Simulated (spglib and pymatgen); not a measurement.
Ce$_{2}$SeO$_{2}$: trigonal, a = 4.0240 Å, b = 4.0240 Å, c = 7.1053 Å, α = 90.00°, β = 90.00°, γ = 120.00°.

Q: Compute d for (0 -1 1) and (-2 3 2) and their interplanar angle.

A: d(0 -1 1) = 3.129 Å, d(-2 3 2) = 1.235 Å, angle between normals 118.9°; both lie in the zone [-5 -2 -2].

Q: Give the spacings of the planes (0 3 -1) and (312) and the angle between them.

A: d(0 3 -1) = 1.146 Å, d(312) = 0.933 Å, angle between normals 51.8°; both lie in the zone [7 -3 -9].

Q: Compute d for (2 -1 3) and (023) and their interplanar angle.

A: d(2 -1 3) = 1.533 Å, d(023) = 1.404 Å, angle between normals 67.4°; both lie in the zone [-9 -6 4].

Structure: Materials Project mp-754640, relaxed with DFT. (spglib and pymatgen; tolerance 0.01 Å.)
